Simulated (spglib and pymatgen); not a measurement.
```yaml
crystal:
  lattice:
    - [8.50611, 0.00000, 0.00000]
    - [0.00000, 8.50611, 0.00000]
    - [0.00000, 0.00000, 8.50611]
  atoms:
    - { symbol: Hg, position: [0.35565, 0.95733, 0.11304] }
    - { symbol: Hg, position: [0.14435, 0.04267, 0.61304] }
    - { symbol: Hg, position: [0.85565, 0.54267, 0.88696] }
    - { symbol: Hg, position: [0.64435, 0.45733, 0.38696] }
    - { symbol: Hg, position: [0.11304, 0.35565, 0.95733] }
    - { symbol: Hg, position: [0.61304, 0.14435, 0.04267] }
    - { symbol: Hg, position: [0.88696, 0.85565, 0.54267] }
    - { symbol: Hg, position: [0.38696, 0.64435, 0.45733] }
    - { symbol: Hg, position: [0.95733, 0.11304, 0.35565] }
    - { symbol: Hg, position: [0.04267, 0.61304, 0.14435] }
    - { symbol: Hg, position: [0.54267, 0.88696, 0.85565] }
    - { symbol: Hg, position: [0.45733, 0.38696, 0.64435] }
    - { symbol: P, position: [0.51594, 0.01594, 0.48406] }
    - { symbol: P, position: [0.98406, 0.98406, 0.98406] }
    - { symbol: P, position: [0.01594, 0.48406, 0.51594] }
    - { symbol: P, position: [0.48406, 0.51594, 0.01594] }
    - { symbol: Cl, position: [0.23526, 0.23526, 0.23526] }
    - { symbol: Cl, position: [0.26474, 0.76474, 0.73526] }
    - { symbol: Cl, position: [0.73526, 0.26474, 0.76474] }
    - { symbol: Cl, position: [0.76474, 0.73526, 0.26474] }
    - { symbol: O, position: [0.40728, 0.90266, 0.38379] }
    - { symbol: O, position: [0.09272, 0.09734, 0.88379] }
    - { symbol: O, position: [0.90728, 0.59734, 0.61621] }
    - { symbol: O, position: [0.59272, 0.40266, 0.11621] }
    - { symbol: O, position: [0.38379, 0.40728, 0.90266] }
    - { symbol: O, position: [0.88379, 0.09272, 0.09734] }
    - { symbol: O, position: [0.61621, 0.90728, 0.59734] }
    - { symbol: O, position: [0.11621, 0.59272, 0.40266] }
    - { symbol: O, position: [0.90266, 0.38379, 0.40728] }
    - { symbol: O, position: [0.09734, 0.88379, 0.09272] }
    - { symbol: O, position: [0.59734, 0.61621, 0.90728] }
    - { symbol: O, position: [0.40266, 0.11621, 0.59272] }
    - { symbol: O, position: [0.38034, 0.61966, 0.11966] }
    - { symbol: O, position: [0.11966, 0.38034, 0.61966] }
    - { symbol: O, position: [0.88034, 0.88034, 0.88034] }
    - { symbol: O, position: [0.61966, 0.11966, 0.38034] }
```

Determine the space group and list the independent atoms.

Cubic, point group 23, Pearson symbol cP36; the primitive cell holds 36 atoms. Sites, in one of the equivalent choices of origin:

Space group P2₁3 (No. 198); a = 8.506 Å, b = 8.506 Å, c = 8.506 Å, α = 90.00°, β = 90.00°, γ = 90.00°

| atom | site | symmetry | x | y | z |
|---|---|---|---|---|---|
| Hg | 12b | 1 | 0.0427 | 0.6130 | 0.1443 |
| P | 4a | .3. | 0.9841 | 0.9841 | 0.9841 |
| Cl | 4a | .3. | 0.2353 | 0.2353 | 0.2353 |
| O | 12b | 1 | 0.0927 | 0.0973 | 0.8838 |
| O | 4a | .3. | 0.8803 | 0.8803 | 0.8803 |

The structure is the DFT-relaxed one (GGA, GGA+U or r2SCAN) of Materials Project entry mp-558585. Worked out with spglib and pymatgen to 0.01 Å.
